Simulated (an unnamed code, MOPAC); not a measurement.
Gas-phase reaction in SMILES: C(C=O)CC -> CC(C)C=O

Wanted: isomerisation energy (enthalpy at 298 K), in kcal/mol. Set-up: no dispersion term unless named; 6-31G* and kin with 6d, 5d where marked; no spin-orbit coupling; non-relativistic. Ab initio and DFT rows: single points at B3LYP-D3(BJ) geometries (unnamed code), with unscaled harmonic terms from B3LYP/6-31G* (unnamed code) at its own minima. Semi-empirical rows: MOPAC heats of formation at their own minima for 298 K.

```
species   coefficient  E at B3LYP/6-31G* (unnamed code), Eh  E at wB97M-V/def2-TZVPD (unnamed code), Eh  H(298 K) - E, kcal/mol  heat of formation at PM6 (MOPAC), kcal/mol
--------  -----------  ------------------------------  ------------------------------------  ----------------------  ------------------------------------------
CCCC=O             -1                      -232.45867                            -232.43616                   75.74                                      -46.70
CC(C)C=O           +1                      -232.45905                            -232.43759                   75.61                                      -47.59
```

Measured values: CRC Handbook, as tabulated in the package chemicals; they hold spin-orbit and core effects, anharmonicity and other conformers.  Value to compare with, the measured value: -2.6 kcal/mol. 1 Eh = 627.5095 kcal/mol.

Q: Compute it at each level from the table, and compare with the measured value.

A: 
- B3LYP/6-31G*: the sum of coefficient times E is -0.00038 Eh, or -0.24 kcal/mol; the thermal terms add -0.13. Result: -0.4 kcal/mol. Its error against the measured value is 2.2 kcal/mol.
- wB97M-V/def2-TZVPD: the sum of coefficient times E is -0.00143 Eh, or -0.90 kcal/mol; the thermal terms add -0.13. Result: -1.0 kcal/mol. Its error against the measured value is 1.6 kcal/mol.
- PM6: the sum of coefficient times heat of formation is -0.89 kcal/mol; it needs no thermal term. Its error against the measured value is 1.7 kcal/mol.
